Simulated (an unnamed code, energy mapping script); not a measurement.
# InGaCoS4 monolayer: exchange couplings from total energies

How strongly do the moments of InGaCoS4 monolayer couple under PBE+U (3.5 eV)? The plan is to run several orders and fit a Heisenberg model.

Calculated with the unnamed code; PBE with U = 3.5 eV on Co d, ortho-atomic projectors; plane waves, U on orthogonalised atomic orbitals unless named otherwise, collinear spin, no spin–orbit coupling.

**1. Starting point**

The cell holds 7 atoms: 1 In, 4 S, 1 Co and 1 Ga. Its edges and angles: a = 3.693 Å, b = 3.693 Å, c = 24.188 Å, α = 90.0°, β = 90.0°, γ = 120.0°. It derives from InGaCoS4. one layer cut from the bulk crystal, unrelaxed, 15 A of vacuum. Vacuum lies along c.

The cell comes from a database of computed structures, and need not be the one that the compound takes in experiment.

The U corrects the self-interaction that lets semilocal functionals spread d and f electrons too far. Its value here is typed, not computed.

**2. A first run with parallel moments**

One run in the crystal's own cell, under PBE with U = 3.15 eV on Co d, ortho-atomic projectors, shows which elements keep a moment. Transition or f elements with 0.3 μB or more enter the spin model; moments induced on other atoms do not.

input.yaml reads:

```yaml
crystal:
  lattice:
    - [3.693168899, -2.89e-07, 0.0]
    - [-1.8465842, 3.198378232, 0.0]
    - [0.0, 0.0, 24.18827]
  atoms:
    - { symbol: In, position: [0.0, 0.0, 0.636235] }
    - { symbol: S, position: [0.333333333, 0.666666667, 0.689932] }
    - { symbol: S, position: [0.0, 0.0, 0.533794] }
    - { symbol: Co, position: [0.666666667, 0.333333333, 0.489178], spin: 3.0 }
    - { symbol: S, position: [0.333333333, 0.666666667, 0.446204] }
    - { symbol: Ga, position: [0.333333333, 0.666666667, 0.352331] }
    - { symbol: S, position: [0.0, 0.0, 0.310068] }
magnetization:
  spin_polarized: true
kpoints:
  mp_grid: { grid: [8, 8, 1] }
hamiltonian:
  xc: pbe
  hubbard:
    sites: [{ species: Co, l: d, u_eff: 3.15 }]
    projectors: ortho-atomic
scf:
  occupations: { method: fermi_dirac, width: 0.05 }
output:
  eigenvalues: true
```

Run with:

```console
$ dft run input.yaml --threads 4 --pin off --max-ram 8192MiB --backend cpu --events-out ev --progress --plain --runs-dir out
```

Numbers of over 12 decimals in the logs are rounded to 6 here.

The program printed:

```text
Engine: dft, aarch64-unknown-linux-gnu
Pseudopotentials: kind: paw
Pseudopotential: In, paw, valence charge 13, recommended cutoff 420 eV (normal), In.paw
Pseudopotential: S, paw, valence charge 6, recommended cutoff 420 eV (normal), S.paw
Pseudopotential: Co, paw, valence charge 17, recommended cutoff 420 eV (normal), Co.paw
Pseudopotential: Ga, paw, valence charge 13, recommended cutoff 420 eV (normal), Ga.paw
Functional definition: PBE
  parameter kappa = 0.804
  parameter beta = 0.066725
  exchange = pbe_x(kappa = kappa, mu = beta*pi^2/3)
  correlation = pbe_c(beta = beta)
Crystal: 7 atoms, lattice volume = 285.715 Å³
Basis set: ecut = 420 eV, 5589 PW (Γ)
Bands: 42, of which v1, the nominal top of the filled ones, is band 34 counted from 1 (33 counted from 0)
Symmetry: 6 space group operations
Space group: P3m1 (ITA 156), of the structure as read, at distance tolerance 6.6e-5 Å
Magnetic group: BNS 156.49 (UNI 1279), of the structure as read, at distance tolerance 6.6e-5 Å
k-points: 10 of 64 (time reversal used)
Non-local potential: In, projectors of the file, l = 0: 2, l = 1: 2, l = 2: 2, l = 3: 2
Non-local potential: S, projectors of the file, l = 0: 2, l = 1: 2, l = 2: 2
Non-local potential: Co, projectors of the file, l = 0: 3, l = 1: 2, l = 2: 3, l = 3: 1
Non-local potential: Ga, projectors of the file, l = 0: 2, l = 1: 2, l = 2: 3, l = 3: 1
PAW form: soft (Blöchl's): semilocal exchange-correlation on the pseudo side does not see the compensation charge
PAW one-centre angular grid: In, 590 points (default); XC on 64 Gauss nodes
PAW one-centre angular grid: S, 110 points (default); XC on 64 Gauss nodes
PAW one-centre angular grid: Co, 590 points (default); XC on 64 Gauss nodes
PAW one-centre angular grid: Ga, 590 points (default); XC on 64 Gauss nodes
Initial density: superposition of atomic densities (neutral atoms: chi_scale 0, normalization atom)
Starting moments: Σ|m| = 3 μB on 1 of 7 sites
Initial wavefunctions: pseudopotential atomic-orbital guess
Functional: x = pbe(κ = 0.804, μ = 0.219515), c = pbe(β = 0.066725)
SCF iter   1: F=—  HF=-18117.117179 eV  |F-HF|=—  |Δ(HF+E_count)|=         —  Δρ=5.30e-2 (↑1.54e-2 ↓5.30e-2)  dr2=1.14e1  dr2_m=2.21e0  M=1.745 μB ∫|m|=1.833 μB  β_m=0.30  ethr=3.10e-3  ⟨swp⟩=10.2  Hψ=4203  notcnv=0  defer=2
preconditioner: auto → none  [metal: Δε(μ)=0.049 eV  Ē_g=11.817 eV  σ=0.050 eV  W_gap=0.24  n_scr=58 (ndim 8)  ℏωp=16.9 eV  f_vac=0.487  D(μ)=5.11/eV (n_scr^D=12)  sad-step TF]
SCF iter   2: F=—  HF=-18116.818501 eV  |F-HF|=—  |Δ(HF+E_count)|=   2.99e-1  Δρ=2.02e-2 (↑1.76e-2 ↓2.02e-2)  dr2=3.90e0  dr2_m=9.78e-2  M=2.651 μB ∫|m|=2.677 μB  β_m=0.30  ethr=3.10e-3  ⟨swp⟩=2.8  Hψ=1818  notcnv=0  defer=60
[...]
SCF iter  10: F=—  HF=-18116.948651 eV  |F-HF|=—  |Δ(HF+E_count)|=   5.14e-2  Δρ=6.84e-3 (↑6.84e-3 ↓5.92e-3)  dr2=3.65e-3  dr2_m=1.05e-1  M=1.018 μB ∫|m|=1.760 μB  β_m=0.30  ethr=7.09e-6  ⟨swp⟩=2.0  Hψ=1626  notcnv=0  defer=55
[...]
spin-set hold released at iteration 13 (site moments contracting): the magnetisation degrees of freedom join the quasi-Newton model from the next iteration; the mixer history was flushed
[...]
SCF 1 converged in 27 iterations: F = -18117.045906 eV  dr2 = 8.66e-8
[...]
Symmetry: 1 space group operations
k-points: 34 of 64 (time reversal used)
[...]
SCF 2 converged in 24 iterations: F = -18117.045906 eV  dr2 = 1.84e-8
an SCF from ferromagnetic starting moments (0.00, 0.00, 0.00, 3.00, 0.00, 0.00, 0.00 Bohr magnetons, atom by atom) closed no lower than the state that the run had reached (-0.00 meV in free energy), which stands; the SCF set out from the atoms and, under a Hubbard term, can stand on another filling of the shells than the run's state, so that by this SCF it is not known whether that order lies lower
SCF converged after 27 iterations
Magnetization: 1.0000 μB (34.0000 up, 33.0000 down)
Absolute magnetization: 1.6728 μB (∫|ρ↑−ρ↓|, with the PAW one-centre terms)
Spin contamination: 0.2017 ħ² per cell (⟨S²⟩ above its minimum at these occupations)
Per-site moments (μB) at R_I (Å): [(0.00942653, 1.022122), (0.011607, 1.029886), (-0.123919, 0.985792), (1.229020, 0.978503), (-0.100046, 0.936633), (0.00480412, 0.936633), (0.00275958, 0.975415)]
Free energy (F): -18117.045906 eV
Harris-Foulkes:  -18117.045906 eV  (|F-HF|=8.01e-8)
Internal energy: -18117.038911 eV  (E = F + TS)
E sigma→0 (E₀):  -18117.042409 eV
Entropy (-TS):   -0.006995 eV (-0.999 meV/atom)
Fermi energy:    1.560836 eV
--- Per-component energies (eV) ---
  E_band       = -947.590521
  E_kinetic    = 1235.059934
  E_local      = -54149.623392  (includes V_loc(G=0)·N_el)
  E_nonlocal   = 1372.509345
  E_hartree    = 26273.796048
  E_xc         = -828.287326
  E_vxc        = -707.658271  (∫ρ·V_xc dr)
  E_hubbard    = 1.297367  (on-site DFT+U / exact-exchange correction)
  E_vhub       = -9.757152  (the Hubbard potential's part of the band-sum identity)
  E_paw        = -10068.172321  (= ΣΔE_a)
  E_vpaw       = -1235.712217  (= ΣTr[D̂ρ^β])
  E_aug_tail   = 0.000001  (compensation charges beyond the density's cutoff)
  E_ewald      = 18046.381434
  E_smearing   = -0.006995  (= −TS)
  E_closure    = -0.000000  (closes the sum)
  Σ components = -18117.045906   (vs F -18117.045906, Δ=0.00e0)
--- Band table (eV; the first three rows and the last of 20) ---
  k-point 0 ↑: bands = [... 30 lower, -0.0682, 0.5531, 0.5531, 2.2212, 2.3961, 2.3961, 2.6436, 5.2481, ... 4 higher]
  k-point 1 ↑: bands = [... 30 lower, -0.2659, 0.3099, 0.4824, 1.8471, 2.3326, 2.9211, 3.1655, 5.2129, ... 4 higher]
  k-point 2 ↑: bands = [... 30 lower, -0.2641, -0.0078, 0.1616, 1.1741, 2.3011, 3.3365, 3.5025, 4.7043, ... 4 higher]
  k-point 9 ↓: bands = [... 30 lower, -0.0094, 0.2578, 0.3417, 3.4368, 3.7257, 4.1714, 4.3344, 4.4717, ... 4 higher]
Occupation matrices written to <dir>
```

It took 65 s on 4 threads of Arm Neoverse V1, shared host; peak memory 1.1 GiB.

Reading the cycles: dr2 is the Hartree energy of the density residual (eV), the measure of convergence; HF is the Harris–Foulkes estimate of the energy, which meets the free energy F at convergence.

Spin moment in the sphere by atom:

```csv
atom,spin moment in the sphere (μB)
In1,0.01
S2,0.01
S3,-0.12
Co4,1.23
S5,-0.10
Ga6,0.00
S7,0.00
```

The run ends ferromagnetic; Co carries the moments.

**3. A run to fix the orbital filling**

A corrected shell can settle in several orbital fillings. One parallel run, with an occupation width a fifth wider than the orders use, therefore is to supply the occupation matrices. All orders start from them.

input.yaml, as its differences from that of step 2:

```diff
@@ -16,3 +16,3 @@
 kpoints:
-  mp_grid: { grid: [8, 8, 1] }
+  mp_grid: { grid: [11, 11, 1] }
 hamiltonian:
@@ -20,6 +20,6 @@
   hubbard:
-    sites: [{ species: Co, l: d, u_eff: 3.15 }]
+    sites: [{ species: Co, l: d, u_eff: 3.5 }]
     projectors: ortho-atomic
 scf:
-  occupations: { method: fermi_dirac, width: 0.05 }
+  occupations: { method: fermi_dirac, width: 0.06 }
 output:
```

The program printed:

```text
[...]
Crystal: 7 atoms, lattice volume = 285.715 Å³
Basis set: ecut = 420 eV, 5589 PW (Γ)
Bands: 42, of which v1, the nominal top of the filled ones, is band 34 counted from 1 (33 counted from 0)
Symmetry: 6 space group operations
[...]
k-points: 16 of 121 (time reversal used)
[...]
Starting moments: Σ|m| = 3 μB on 1 of 7 sites
[...]
SCF iter   1: F=—  HF=-18116.854381 eV  |F-HF|=—  |Δ(HF+E_count)|=         —  Δρ=5.05e-2 (↑1.51e-2 ↓5.05e-2)  dr2=1.09e1  dr2_m=1.95e0  M=1.832 μB ∫|m|=1.909 μB  β_m=0.30  ethr=3.10e-3  ⟨swp⟩=10.2  Hψ=6724  notcnv=0  defer=5
[...]
SCF iter  32: F=-18116.902549 eV  HF=-18116.902549 eV  |F-HF|=2.97e-8  |Δ(HF+E_count)|=   1.06e-8  Δρ=1.35e-6 (↑1.35e-6 ↓8.38e-7)  dr2=3.29e-8  dr2_m=2.26e-9  M=1.000 μB ∫|m|=1.729 μB  ethr=3.62e-11  ⟨swp⟩=1.0  Hψ=3272  notcnv=0
SCF 1 converged in 32 iterations: F = -18116.902549 eV  dr2 = 3.29e-8
[...]
Starting moments: Σ|m| = 3 μB on 1 of 7 sites; this step starts from the density that it was given
[...]
spin=Collinear: Resta preconditioning applied to the charge; magnetization (m = ρ↑ − ρ↓) channel mixes plain (no charge-response kernel on spin).
[...]
an SCF towards Hund's moment on open shells that bore less, with the run's symmetry operations kept, reached no lower state that the run goes on to. This is no proof of a minimum
Symmetry: 1 space group operations
k-points: 61 of 121 (time reversal used)
[...]
SCF 2 converged in 31 iterations: F = -18116.902549 eV  dr2 = 1.21e-9
[...]
SCF converged after 32 iterations
an eigenvalue changed by more than its tolerance at an iteration that met the thresholds in force, so the SCF went on 1 time: the last check found none over its tolerance
Magnetization: 1.0000 μB (34.0000 up, 33.0000 down)
Absolute magnetization: 1.7252 μB (∫|ρ↑−ρ↓|, with the PAW one-centre terms)
[...]
Per-site moments (μB) at R_I (Å): [(0.0088231, 1.022122), (0.010549, 1.029886), (-0.134741, 0.985792), (1.259653, 0.978503), (-0.108325, 0.936633), (0.00440804, 0.936633), (0.0013323, 0.975415)]
Free energy (F): -18116.902549 eV
[...]
Internal energy: -18116.889793 eV  (E = F + TS)
E sigma→0 (E₀):  -18116.896171 eV
Entropy (-TS):   -0.012756 eV (-1.822 meV/atom)
Fermi energy:    1.531165 eV
[...]
--- Band table (eV; the first three rows and the last of 32) ---
  k-point 0 ↑: bands = [... 30 lower, -0.1629, 0.5739, 0.5739, 2.2207, 2.3612, 2.3612, 2.6442, 5.2501, ... 4 higher]
  k-point 1 ↑: bands = [... 30 lower, -0.2809, 0.3733, 0.5289, 2.0360, 2.3257, 2.6751, 2.9639, 5.3623, ... 4 higher]
  k-point 2 ↑: bands = [... 30 lower, -0.2033, 0.1141, 0.3504, 1.4373, 2.2812, 3.2235, 3.4318, 4.9931, ... 4 higher]
  k-point 15 ↓: bands = [... 30 lower, -0.1385, 0.1808, 0.2535, 3.5278, 3.8214, 4.1549, 4.3983, 4.5631, ... 4 higher]
Occupation matrices written to <dir>
```

Wall time 4.2 min (4 threads); peak memory 1.6 GiB.

This step gave:

```
final state                       : ferromagnetic
electrons in the corrected shells : 7.840 e
largest moment                    : 1.26 μB
```

**4. Order 1: parallel, cell A of 14 atoms**

Each cell gets its own parallel run on the same mesh, so that most of the mesh error cancels in the differences.

input.yaml reads:

```yaml
crystal:
  lattice:
    - [3.693168899, -2.89e-07, 0.0]
    - [-3.6931684, 6.396756464, 0.0]
    - [0.0, 0.0, 24.18827]
  atoms:
    - { symbol: In, position: [0.0, 0.0, 0.636235] }
    - { symbol: In, position: [0.0, 0.5, 0.636235] }
    - { symbol: S, position: [0.333333333, 0.333333334, 0.689932] }
    - { symbol: S, position: [0.333333333, 0.833333333, 0.689932] }
    - { symbol: S, position: [0.0, 0.0, 0.533794] }
    - { symbol: S, position: [0.0, 0.5, 0.533794] }
    - { symbol: Co, position: [0.666666667, 0.166666666, 0.489178], spin: 3.0 }
    - { symbol: Co, position: [0.666666667, 0.666666667, 0.489178], spin: 3.0 }
    - { symbol: S, position: [0.333333333, 0.333333334, 0.446204] }
    - { symbol: S, position: [0.333333333, 0.833333333, 0.446204] }
    - { symbol: Ga, position: [0.333333333, 0.333333334, 0.352331] }
    - { symbol: Ga, position: [0.333333333, 0.833333333, 0.352331] }
    - { symbol: S, position: [0.0, 0.0, 0.310068] }
    - { symbol: S, position: [0.0, 0.5, 0.310068] }
magnetization:
  spin_polarized: true
kpoints:
  mp_grid: { grid: [12, 6, 1] }
hamiltonian:
  xc: pbe
  hubbard:
    sites:
      - { species: Co, l: d, u_eff: 3.5 }
      - { site: 6, l: d, u_eff: 3.5, starting_ns: [{ spin: up, occupation_matrix: co4_major }, { spin: down, occupation_matrix: co4_minor }] }
      - { site: 7, l: d, u_eff: 3.5, starting_ns: [{ spin: up, occupation_matrix: co4_major }, { spin: down, occupation_matrix: co4_minor }] }
    projectors: ortho-atomic
    occupation_matrices:
      co4_major:
        matrix:
          - [0.972, 0.0, 0.0, 0.0, 0.0]
          - [0.0, 0.888, 0.0, 0.0, -0.07]
          - [0.0, 0.0, 0.888, -0.07, 0.0]
          - [0.0, 0.0, -0.07, 0.906, 0.0]
          - [0.0, -0.07, 0.0, 0.0, 0.906]
      co4_minor:
        matrix:
          - [0.962, 0.0, 0.0, 0.0, 0.0]
          - [0.0, 0.45, 0.0, 0.0, -0.363]
          - [0.0, 0.0, 0.45, -0.363, 0.0]
          - [0.0, 0.0, -0.363, 0.709, 0.0]
          - [0.0, -0.363, 0.0, 0.0, 0.709]
scf:
  occupations: { method: fermi_dirac, width: 0.05 }
output:
  eigenvalues: true
  write_density: true
  write_potential: true
  elf: true
  volumetric_format: npy
```

The program printed:

```text
[...]
Crystal: 14 atoms, lattice volume = 571.431 Å³
Basis set: ecut = 420 eV, 11185 PW (Γ)
Bands: 84, of which v1, the nominal top of the filled ones, is band 67 counted from 1 (66 counted from 0)
Symmetry: 4 space group operations
[...]
k-points: 25 of 72 (time reversal used)
[...]
Starting moments: Σ|m| = 6 μB on 2 of 14 sites
[...]
SCF iter   1: F=—  HF=-36236.564569 eV  |F-HF|=—  |Δ(HF+E_count)|=         —  Δρ=6.64e-2 (↑1.88e-2 ↓6.64e-2)  dr2=2.70e1  dr2_m=7.84e0  M=2.000 μB ∫|m|=3.319 μB  β_m=0.30  ethr=3.10e-3  ⟨swp⟩=8.6  Hψ=19529  notcnv=0  defer=28
[...]
SCF iter  17: F=-36233.801190 eV  HF=-36233.801190 eV  |F-HF|=2.68e-9  |Δ(HF+E_count)|=   8.15e-8  Δρ=1.92e-6 (↑1.92e-6 ↓1.05e-6)  dr2=1.89e-8  dr2_m=7.28e-9  M=2.000 μB ∫|m|=3.461 μB  ethr=7.46e-11  ⟨swp⟩=13.2  Hψ=18953  notcnv=0
SCF 1 converged in 17 iterations: F = -36233.801190 eV  dr2 = 1.89e-8
[...]
WARN: The output density's exchange-correlation potential varies sharply where the density is thin. Do not read a vacuum level from v_tot or v_xc, or from such a field of the output density. On a cell that repeats whose density bears no net charge and no dipole along the vacuum's axis use v_es (v_loc + v_h of the components); under efield.dipole_correction with no amplitude use v_es + v_field, which holds any externa [...]
SCF converged after 17 iterations
Magnetization: 2.0000 μB (68.0000 up, 66.0000 down)
Absolute magnetization: 3.4534 μB (∫|ρ↑−ρ↓|, with the PAW one-centre terms)
[...]
Per-site moments (μB) at R_I (Å): [(0.00890396, 1.022122), (0.00890396, 1.022122), (0.010639, 1.029886), (0.010639, 1.029886), (-0.134961, 0.985792), (-0.134961, 0.985792), (1.260044, 0.978503), (1.260044, 0.978503), (-0.108376, 0.936633), (-0.108376, 0.936633), (0.00444932, 0.936633), (0.00444932, 0.936633), (0.00141707, 0.975415), (0.00141707, 0.975415)]
Free energy (F): -36233.801190 eV
[...]
Internal energy: -36233.784403 eV  (E = F + TS)
E sigma→0 (E₀):  -36233.792796 eV
Entropy (-TS):   -0.016788 eV (-1.199 meV/atom)
Fermi energy:    1.522228 eV
[...]
--- Specified on-site occupations, and those of the state reported ---
  electrons in the specified blocks: 15.6800 specified, 15.6801 found
  site 7 (l=d) ↑: largest change of an orbital's occupation 0.0016; electrons 4.5600 specified, 4.5611 found; spectral distance 0.0010
[...]
site 7 (l=d) ↓: largest change of an orbital's occupation 0.0014; electrons 3.2800 specified, 3.2790 found; spectral distance 0.0009
[...]
--- Band table (eV; the first three rows and the last of 50) ---
  k-point 0 ↑: bands = [... 63 lower, -0.1628, 0.5733, 0.5733, 0.9018, 2.2207, 2.3620, 2.3620, 2.3621, ... 13 higher]
  k-point 1 ↑: bands = [... 63 lower, -0.2614, 0.3957, 0.5363, 0.9436, 2.0820, 2.3310, 2.3491, 2.6190, ... 13 higher]
  k-point 2 ↑: bands = [... 63 lower, -0.2174, 0.1589, 0.3913, 1.0046, 1.5323, 2.2853, 2.3159, 3.1289, ... 13 higher]
  k-point 24 ↓: bands = [... 63 lower, 0.0541, 0.3797, 0.3797, 3.4130, 3.4130, 3.8113, 3.8113, 4.2470, ... 13 higher]
Occupation matrices written to <dir>
```

It took 2.5 min on 4 threads; peak memory 3.3 GiB; 9.8 min of CPU time.

Spin moment in the sphere by atom:

```csv
atom,spin moment in the sphere (μB)
In1,0.01
In2,0.01
S3,0.01
S4,0.01
S5,-0.13
S6,-0.13
Co7,1.26
Co8,1.26
S9,-0.11
S10,-0.11
Ga11,0.00
Ga12,0.00
S13,0.00
S14,0.00
```

The run ends ferromagnetic.

Spin density in the cb plane at fractional x = 0.333, with atoms of S and Ga within 0.2 Å of it.

Values in units of 1e-2 e/Å³, 11 rows by 16 columns, each cell a mean:
```
 0.0  0.0  0.0  0.0  0.0  0.0  0.0  0.0  0.1  0.0 -2.5 -1.4 -0.2 -0.2  0.1  0.1
 0.0  0.0  0.0  0.0  0.0  0.0  0.0  0.0 -0.3  0.0 -0.9  0.0  0.1  0.1  0.1  0.0
 0.0  0.0  0.0  0.0  0.0  0.0  0.0  0.0  0.0  0.0 -2.5 -1.4 -0.1  0.0  0.1  0.0
 0.0  0.0  0.0  0.0  0.0  0.0  0.0  0.0  0.0  0.0 -0.9 -0.3 -0.2 -0.8  0.2  0.1
 0.0  0.0  0.0  0.0  0.0  0.0  0.0  0.0  0.0  0.1 -0.1  0.1  0.5 -1.5  0.2  0.2
 0.0  0.0  0.0  0.0  0.0  0.0  0.0  0.0  0.1  0.0 -1.3 -0.6 -0.3 -0.7  0.2  0.1
 0.0  0.0  0.0  0.0  0.0  0.0  0.0  0.0  0.0  0.0 -2.3 -1.1  0.0  0.0  0.1  0.0
 0.0  0.0  0.0  0.0  0.0  0.0  0.0  0.0 -0.2  0.0 -1.2 -0.2  0.0  0.1  0.1  0.0
 0.0  0.0  0.0  0.0  0.0  0.0  0.0  0.0  0.1  0.0 -2.2 -1.2 -0.2 -0.3  0.1  0.1
 0.0  0.0  0.0  0.0  0.0  0.0  0.0  0.0  0.0  0.0 -0.3  0.1  0.3 -1.3  0.2  0.2
 0.0  0.0  0.0  0.0  0.0  0.0  0.0  0.0  0.0  0.0 -0.4  0.1  0.0 -1.2  0.2  0.2
```
Columns run along c (16.0 Å, from fractional 0.00 to 0.66 of the cell), rows up along b (7.4 Å). Atoms in or near the plane, at fractional coordinates: S at (0.45, 0.33), S at (0.45, 0.83), Ga at (0.35, 0.33), Ga at (0.35, 0.83).

ELF in the cb plane at fractional x = 0.333, with atoms of S and Ga within 0.2 Å of it. It is the smooth field of the valence electrons, not physical close to the nuclei.

Ten even steps from '0' (0.00) to '9' (0.84), each cell a mean:
```
00000000000000000134553222468997312443111235
00000000000000000001222123589899721110001248
00000000000000000001221002698238830000000258
00000000000000000001120002697227830000000258
00000000000000000001222113599789720010000258
00000000000000000123443222468998412332111236
00000000000000002456776421135653224775322222
00000000000000013678887520001221126997432222
00000000000000013678887520001111126997532222
00000000000000002467776421124553225776322222
00000000000000000134553322468997312443111235
00000000000000000011222123589899621111001248
00000000000000000001221002698238830000000258
00000000000000000001120002697227830000000258
00000000000000000001222113599889720010000258
00000000000000000123443222468998412332111235
00000000000000002456776421135653224775322222
00000000000000013578887520001221126997432222
00000000000000013678887520001111126997532222
00000000000000012467776421124553125776322222
```
Columns run along c (16.0 Å, from fractional 0.00 to 0.66 of the cell), rows up along b (7.4 Å). Atoms in or near the plane, at fractional coordinates: S at (0.45, 0.33), S at (0.45, 0.83), Ga at (0.35, 0.33), Ga at (0.35, 0.83).

(Part 1 of 2 ends here.)

[Logs and program files are shortened in this print: banners, set-up blocks, solver, clock and traceback lines can be left out without a mark of their own.]

[Logs are printed without paths, hosts, clocks, repeated set-up lines and the standing remarks that a program may print on its own settings, such as how far it seeks lower states.]

[Hosts, paths, dates, database ids (printed as entryN), source tags and the programs' standing remarks are cut or masked in the printed files.]

[Where a cell is said to come from a database of computed structures, the database is the Materials Project.]
